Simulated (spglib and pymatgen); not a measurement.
Rb3Nb2Br9: hexagonal, a = 7.7088 Å, b = 7.7088 Å, c = 18.0159 Å, α = 90.00°, β = 90.00°, γ = 120.00°.

Q: Give the spacings of the planes (0 -1 1) and (201) and the angle between them.

A: d(0 -1 1) = 6.260 Å, d(201) = 3.282 Å, angle between normals 113.4°; both lie in the zone [-1 2 2].

Q: Compute d for (2 -1 1) and (131) and their interplanar angle.

A: d(2 -1 1) = 3.769 Å, d(131) = 1.842 Å, angle between normals 75.2°; both lie in the zone [-4 -1 7].

Q: Compute d for (-1 3 -2) and (-1 3 2) and their interplanar angle.

A: d(-1 3 -2) = 2.430 Å, d(-1 3 2) = 2.430 Å, angle between normals 31.3°; both lie in the zone [310].

Coordinates from mp-29413 of the Materials Project (computed, not measured). By spglib and pymatgen, symprec 0.01 Å.
